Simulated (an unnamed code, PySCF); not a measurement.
Si(CCH)2(H)(OH) (C4H4OSi), SMILES C#C[SiH](O)C#C. Atoms are numbered in the order given.

```xyz
10

Si    -0.3638     0.1721     0.4962
O     -1.1716     1.5608     0.0634
C     -0.7668    -1.2190    -0.6335
C     -1.0465    -2.1367    -1.3879
C      1.4567     0.4089     0.4393
C      2.6645     0.5806     0.4030
H     -0.8055    -0.1305     1.8707
H     -0.9952     1.9046    -0.8239
H     -1.2918    -2.9472    -2.0500
H      3.7287     0.7291     0.3729
```
Charge 0, spin multiplicity 1.

Geometry optimised at TPSSh-D3(BJ)/def2-SVP. This is a generated structure with no PubChem entry under its InChIKey; it may be hypothetical. The values are those of a single conformer.

Two levels are set side by side: PBE-D3(BJ)/def2-SVP (unnamed code) and TPSSh-D3(BJ)/def2-SVP (PySCF). Each level has its own optimised geometry; the coordinates shown are those of the second. Frequencies come from the Hessian of PySCF at each geometry. Differences are taken from unrounded values.

```json
[
 {"quantity": "mean bond length (Å)", "TPSSh-D3(BJ)": "1.375"},
 {"quantity": "bond Si1–O2 (Å)", "TPSSh-D3(BJ)": "1.664"},
 {"quantity": "bond Si1–C3 (Å)", "TPSSh-D3(BJ)": "1.837"},
 {"quantity": "bond Si1–C5 (Å)", "TPSSh-D3(BJ)": "1.837"},
 {"quantity": "bond C3–C4 (Å)", "TPSSh-D3(BJ)": "1.220"},
 {"quantity": "bond C5–C6 (Å)", "TPSSh-D3(BJ)": "1.220"},
 {"quantity": "bond Si1–H7 (Å)", "TPSSh-D3(BJ)": "1.475"},
 {"quantity": "bond O2–H8 (Å)", "TPSSh-D3(BJ)": "0.968"},
 {"quantity": "bond C4–H9 (Å)", "TPSSh-D3(BJ)": "1.075"},
 {"quantity": "bond C6–H10 (Å)", "TPSSh-D3(BJ)": "1.075"},
 {"quantity": "highest harmonic wavenumber (cm⁻¹)", "TPSSh-D3(BJ)": "3834"},
 {"quantity": "mean harmonic wavenumber (cm⁻¹)", "TPSSh-D3(BJ)": "1124"},
 {"quantity": "zero-point energy (kcal/mol)", "TPSSh-D3(BJ)": "38.55"}
]
```

Task: What does PBE-D3(BJ) give, and how far is it from TPSSh-D3(BJ)? (Estimate from the structure and the level; the computed values follow.)

Result: 
```csv
quantity,PBE-D3(BJ),PBE-D3(BJ) minus TPSSh-D3(BJ)
mean bond length (Å),1.383,0.008
bond Si1–O2 (Å),1.675,0.011
bond Si1–C3 (Å),1.840,0.003
bond Si1–C5 (Å),1.840,0.003
bond C3–C4 (Å),1.229,0.009
bond C5–C6 (Å),1.229,0.009
bond Si1–H7 (Å),1.491,0.016
bond O2–H8 (Å),0.973,0.006
bond C4–H9 (Å),1.083,0.008
bond C6–H10 (Å),1.083,0.008
highest harmonic wavenumber (cm⁻¹),3760,-74
mean harmonic wavenumber (cm⁻¹),1093,-31
zero-point energy (kcal/mol),37.50,-1.05
```

GGA bonds tend to be longer and softer than those of functionals with exact exchange. Differences between two approximate levels are no errors against the true value.
